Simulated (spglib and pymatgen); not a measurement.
Space group I4/mmm (No. 139); a = b = 4.031 Å, c = 9.905 Å, α = β = γ = 90.00°

```json
[
 {"atom": "Gd", "site": "2a", "symmetry": "4/mmm", "x": "0.0000", "y": "0.0000", "z": "0.0000"},
 {"atom": "Ni", "site": "4d", "symmetry": "-4m2", "x": "0.0000", "y": "0.5000", "z": "0.2500"},
 {"atom": "As", "site": "4e", "symmetry": "4mm", "x": "0.0000", "y": "0.0000", "z": "0.3694"}
]
```

The cell is strained by +2 % along [111]; perpendicular directions and fractional coordinates are kept.

**Question.** Give the symmetry of the changed crystal and its independent sites.

**Answer.** Monoclinic, point group 2/m (order 4, from 16), Pearson symbol mS10. (No energy is implied.) Sites in one of the equivalent settings:

Space group C2/m (No. 12); a = 5.730 Å, b = 5.701 Å, c = 5.743 Å, α = 90.00°, β = 118.94°, γ = 90.00°

```tsv
atom	site	symmetry	x	y	z
Gd	2a	2/m	0.0000	0.0000	0.0000
Ni	4h	2	0.5000	0.2500	0.5000
As	4i	m	0.1306	0.5000	0.2613
```

Coordinates from mp-582433 of the Materials Project (computed, not measured). Worked out with spglib and pymatgen to 0.01 Å.
